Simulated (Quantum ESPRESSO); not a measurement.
# Worked example: self-consistent single point of AlP (F-43m, 2 atoms in the cell) in Quantum ESPRESSO

Method of the run: PBE, PseudoDojo stringent norm-conserving (PBE) pseudopotentials (plane waves; Quantum ESPRESSO).

Input:

```fortran
&CONTROL
  calculation = 'scf'
  outdir = './out'
  pseudo_dir = './'
  tprnfor = .true.
  tstress = .true.
/
&SYSTEM
  ibrav = 0
  celldm(1) = 7.313191348
  nat = 2
  ntyp = 2
  ecutwfc = 45
  occupations = 'smearing'
  smearing = 'gaussian'
  degauss = 0.000734986
/
&ELECTRONS
  conv_thr = 1.0d-10
  mixing_beta = 0.7
/
ATOMIC_SPECIES
Al    26.9815  Al.upf
P     30.9738  P.upf
CELL_PARAMETERS {alat}
   0.000000000     0.707106781     0.707106781
   0.707106781     0.000000000     0.707106781
   0.707106781     0.707106781     0.000000000
ATOMIC_POSITIONS {crystal}
Al    0.000000000    0.000000000    0.000000000
P     0.750000000    0.750000000    0.750000000
K_POINTS {automatic}
10 10 10  0 0 0
```

The program printed (abridged):

```
     Message from routine setup:
     using ibrav=0 with symmetry is DISCOURAGED, use correct ibrav instead
     G-vector sticks info
     --------------------
     sticks:   dense  smooth     PW     G-vecs:    dense   smooth      PW
     Sum         661     661    211                11191    11191    1989

     bravais-lattice index     =            0
     lattice parameter (alat)  =       7.3132  a.u.
     unit-cell volume          =     276.5705 (a.u.)^3
     number of atoms/cell      =            2
     number of atomic types    =            2
     number of electrons       =         8.00
     number of Kohn-Sham states=            8
     kinetic-energy cutoff     =      45.0000  Ry
     charge density cutoff     =     180.0000  Ry
     scf convergence threshold =      1.0E-10
     mixing beta               =       0.7000
     number of iterations used =            8  plain     mixing
     Exchange-correlation= PBE
                           (   1   4   3   4   0   0   0)

     crystal axes: (cart. coord. in units of alat)
               a(1) = (   0.000000   0.707107   0.707107 )
               a(2) = (   0.707107   0.000000   0.707107 )
               a(3) = (   0.707107   0.707107   0.000000 )

     reciprocal axes: (cart. coord. in units 2 pi/alat)
               b(1) = ( -0.707107  0.707107  0.707107 )
               b(2) = (  0.707107 -0.707107  0.707107 )
               b(3) = (  0.707107  0.707107 -0.707107 )

     ./Al.upf
     Pseudo is Norm-conserving + core correction, Zval =  3.0
     Using radial grid of 1876 points,  6 beta functions with:

     ./P.upf
     Pseudo is Norm-conserving + core correction, Zval =  5.0
     Using radial grid of 1298 points,  6 beta functions with:

     atomic species   valence    mass     pseudopotential
     Al                3.00    26.98150     Al( 1.00)
     P                 5.00    30.97380     P ( 1.00)

     24 Sym. Ops. (no inversion) found

   Cartesian axes

     site n.     atom                  positions (alat units)
         1        Al     tau(   1) = (   0.0000000   0.0000000   0.0000000  )
         2        P      tau(   2) = (   1.0606602   1.0606602   1.0606602  )

     number of k points=    47  Gaussian smearing, width (Ry)=  0.0007
                       cart. coord. in units 2pi/alat
        k(    1) = (   0.0000000   0.0000000   0.0000000), wk =   0.0020000
        k(    2) = (   0.0707107   0.0707107  -0.0707107), wk =   0.0160000
        k(    3) = (   0.1414214   0.1414214  -0.1414214), wk =   0.0160000
   [... 44 lines left out ...]

     Dense  grid:    11191 G-vectors     FFT dimensions: (  32,  32,  32)

     Initial potential from superposition of free atoms

     starting charge       7.9974, renormalised to       8.0000

     Self-consistent Calculation

     iteration #  1     ecut=    45.00 Ry     beta= 0.70
     Davidson diagonalization with overlap
     ethr =  1.00E-02,  avg # of iterations =  5.0

     total energy              =     -18.55528141 Ry
     estimated scf accuracy    <       0.09267074 Ry

     iteration #  2     ecut=    45.00 Ry     beta= 0.70
     Davidson diagonalization with overlap
     ethr =  1.16E-03,  avg # of iterations =  2.1

     total energy              =     -18.57489476 Ry
     estimated scf accuracy    <       0.01325450 Ry

     iteration #  3     ecut=    45.00 Ry     beta= 0.70
     Davidson diagonalization with overlap
     ethr =  1.66E-04,  avg # of iterations =  2.7

     total energy              =     -18.57726089 Ry
     estimated scf accuracy    <       0.00051681 Ry

   [... 3 blocks of this kind left out ...]

     iteration #  7     ecut=    45.00 Ry     beta= 0.70
     Davidson diagonalization with overlap
     ethr =  2.05E-11,  avg # of iterations =  4.3

     total energy              =     -18.57732160 Ry
     estimated scf accuracy    <          8.1E-10 Ry

     iteration #  8     ecut=    45.00 Ry     beta= 0.70
     Davidson diagonalization with overlap
     ethr =  1.01E-11,  avg # of iterations =  2.0

     End of self-consistent calculation

          k = 0.0000 0.0000 0.0000 (  1411 PWs)   bands (ev):

    -6.5046   4.9631   4.9631   4.9631   8.1873   9.5120   9.5120   9.5120

          k = 0.0707 0.0707-0.0707 (  1417 PWs)   bands (ev):

    -6.3948   4.1060   4.8650   4.8650   8.5972   9.7034   9.7034   9.7684

   [... 45 blocks of this kind left out ...]

     the Fermi energy is     6.1412 ev

!    total energy              =     -18.57732160 Ry
     estimated scf accuracy    <          9.5E-12 Ry
     smearing contrib. (-TS)   =      -0.00000000 Ry
     internal energy E=F+TS    =     -18.57732160 Ry

     The total energy is F=E-TS. E is the sum of the following terms:
     one-electron contribution =       3.26188405 Ry
     hartree contribution      =       1.85373607 Ry
     xc contribution           =      -6.29435536 Ry
     ewald contribution        =     -17.39858636 Ry

     convergence has been achieved in   8 iterations

     Forces acting on atoms (cartesian axes, Ry/au):

     atom    1 type  1   force =    -0.00000000   -0.00000000   -0.00000000
     atom    2 type  2   force =     0.00000000   -0.00000000    0.00000000

     Total force =     0.000000     Total SCF correction =     0.000000

          total   stress  (Ry/bohr**3)                   (kbar)     P=       15.66
   0.00010647   0.00000000   0.00000000           15.66        0.00        0.00
   0.00000000   0.00010647   0.00000000            0.00       15.66        0.00
  -0.00000000   0.00000000   0.00010647           -0.00        0.00       15.66

   JOB DONE.
```

The run converged in 8 iterations.

The starting cell comes from a database of computed structures (which also holds hypothetical and non-ambient phases and stackings), without a prior relaxation at this level.
